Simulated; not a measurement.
Pulling on the C2–H5 bond in CHF3 (SMILES FC(F)F) (multiplicity 1 held, fragments rigid). Energies count from the point at 1.090 Å.
Geometry at that point (charge 0, multiplicity 1):
| atom | x (Å) | y (Å) | z (Å) |
|---|---|---|---|
| F | 1.1139 | -0.5853 | -0.1025 |
| C | 0.0064 | 0.0274 | 0.3383 |
| F | -1.0586 | -0.6859 | -0.0532 |
| F | -0.0626 | 1.2401 | -0.2281 |
| H | 0.0270 | 0.1155 | 1.4248 |

Signs of static correlation in cc-pVDZ, with CASSCF(2,2), from runs.

```
R (Å)  T1 of restricted CCSD  ⟨S²⟩ of UHF  largest double amplitude of restricted CCSD  weight of the CASSCF reference in MRCISD  CASSCF natural occupations
-----  ---------------------  -----------  -------------------------------------------  ----------------------------------------  --------------------------
0.872                  0.011        0.000                                        0.020                                     0.896                   1.99 0.01
0.981                  0.011        0.000                                        0.026                                     0.896                   1.99 0.01
1.090                  0.011        0.000                                        0.031                                     0.895                   1.98 0.02
1.199                  0.011        0.000                                        0.034                                     0.895                   1.97 0.03
1.308                  0.012        0.000                                        0.053                                     0.895                   1.96 0.04
1.472                  0.012        0.000                                        0.091                                     0.895                   1.94 0.06
1.635                  0.012            …                                            …                                     0.895                   1.90 0.10
1.908                  0.013        0.597                                        0.225                                     0.894                   1.81 0.19
2.181                  0.015        0.828                                        0.322                                     0.895                   1.67 0.33
2.508                  0.018        0.939                                        0.444                                     0.895                   1.48 0.52
2.944                  0.021        0.987                                        0.590                                     0.895                   1.27 0.73
3.489                  0.023        1.001                                        0.717                                     0.895                   1.12 0.88
```

Question: Complete the blanks.

Answer: 
- 1.635, ⟨S²⟩ of UHF: 0.043
- 1.635, largest double amplitude of restricted CCSD: 0.137

Doubts at one or more of the structures used: a restricted determinant that unrestricted orbitals would lower (R-CCSD(T)/cc-pVDZ); other coupled-cluster roots lie near (R-CCSD(T)/cc-pVDZ); a spin-contaminated determinant (U-CCSD(T)/cc-pVDZ); T1 above 0.05 (U-CCSD(T)/cc-pVDZ).
